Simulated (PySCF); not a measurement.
Gas-phase reaction: Sb2 + 6 FO ⇌ 2 SbF3 + 2 O3

Computed with PySCF (xtb for GFN2) and rigid-rotor harmonic-oscillator thermochemistry at 1 bar. † marks an energy on the PBE0/def2-TZVP geometry and frequencies; other levels use their own. CCSD(T) freezes the core. Open shells (unrestricted): FO (multiplicity 2, electronic degeneracy 4); the rest are closed-shell singlets. GFN2 has no spin-polarisation term. Spin-orbit splitting is ignored; it lowers the true energy and changes the entropy of FO. Sb: scalar-relativistic def2 core potential, no spin-orbit coupling. CCSD(T) isn't extrapolated to the basis-set limit; its ΔH°(298 K) is -1993.5 kJ in def2-SVP and -2181.6 kJ in def2-TZVPP. The harmonic model lacks anharmonicity and excited electronic states, which grow with temperature; levels with a mode under 35 cm⁻¹ are left out. Strong static correlation: O3. Warning, large T1 diagnostic: O3 (CCSD(T)/def2-TZVPP†).

ΔH° and ΔS° at 298 K: BLYP/def2-TZVP† -2156 kJ, -476 J/K; CCSD(T)/def2-TZVPP† -2182 kJ, -476 J/K; GFN2-xTB -2746 kJ, -444 J/K; HF/def2-TZVP† -1516 kJ, -476 J/K; M06-2X/def2-TZVP† -2267 kJ, -476 J/K.

Question: With the heat capacities included, give log10 K (1 bar) at 800, 1000, 1600, 2000, 2500 K from BLYP/def2-TZVP†, CCSD(T)/def2-TZVPP†, GFN2-xTB, HF/def2-TZVP†, M06-2X/def2-TZVP†.

Answer: 
```json
[
 {"T (K)": "800", "BLYP/def2-TZVP†": "115.9", "CCSD(T)/def2-TZVPP†": "117.6", "GFN2-xTB": "156.3", "HF/def2-TZVP†": "74.2", "M06-2X/def2-TZVP†": "123.2"},
 {"T (K)": "1000", "BLYP/def2-TZVP†": "87.9", "CCSD(T)/def2-TZVPP†": "89.2", "GFN2-xTB": "120.6", "HF/def2-TZVP†": "54.5", "M06-2X/def2-TZVP†": "93.7"},
 {"T (K)": "1600", "BLYP/def2-TZVP†": "45.9", "CCSD(T)/def2-TZVPP†": "46.7", "GFN2-xTB": "67.2", "HF/def2-TZVP†": "25.0", "M06-2X/def2-TZVP†": "49.5"},
 {"T (K)": "2000", "BLYP/def2-TZVP†": "32.0", "CCSD(T)/def2-TZVPP†": "32.6", "GFN2-xTB": "49.4", "HF/def2-TZVP†": "15.3", "M06-2X/def2-TZVP†": "34.9"},
 {"T (K)": "2500", "BLYP/def2-TZVP†": "20.9", "CCSD(T)/def2-TZVPP†": "21.4", "GFN2-xTB": "35.3", "HF/def2-TZVP†": "7.5", "M06-2X/def2-TZVP†": "23.2"}
]
```
